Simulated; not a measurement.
Gas-phase reaction in SMILES: C[Si](C)(F)F [difluoro(dimethyl)silane] → [CH3] (CH3) + C[Si](F)F (the C-Si bond at the site shown breaks; other sites are not compared here)
Structures are relaxed separately at B3LYP-D3(BJ)/def2-TZVP.

Quantity: bond dissociation energy (electronic energy difference), in kJ/mol. Cores are frozen in the correlated levels unless marked. UHF or UKS for open shells. No spin-orbit coupling. Non-relativistic. Basis-set limits of correlation are two-point, X^-3; Hartree-Fock from the larger set.

```
level                                        program  bond dissociation energy (kJ/mol)  minus last row
------------------------------------  --------------  ---------------------------------  --------------
HF/cc-pV(T+d)Z                               unnamed                              317.3          -112.6
PBE-D3(BJ)/def2-TZVPD                unnamed + dftd3                              406.2           -23.7
BLYP/def2-TZVPD                              unnamed                              378.6           -51.3
PBE0/def2-TZVPD                              unnamed                              405.7           -24.2
LC-wPBE-D3(BJ)/def2-TZVPD            unnamed + dftd3                              414.2           -15.7
RPA@PBE/cc-pV(T+d)Z                          unnamed                              407.2           -22.7
RI-MP2/cc-pV(T+d)Z                           unnamed                              430.9             1.0
CCSD/cc-pwCVTZ                               unnamed                              415.8           -14.1
CCSD(T)/6-31G                                unnamed                              368.5           -61.4
CCSD(T)/CBS(cc-pV(T+d)Z,cc-pV(Q+d)Z)         unnamed                              429.9             0.0
```
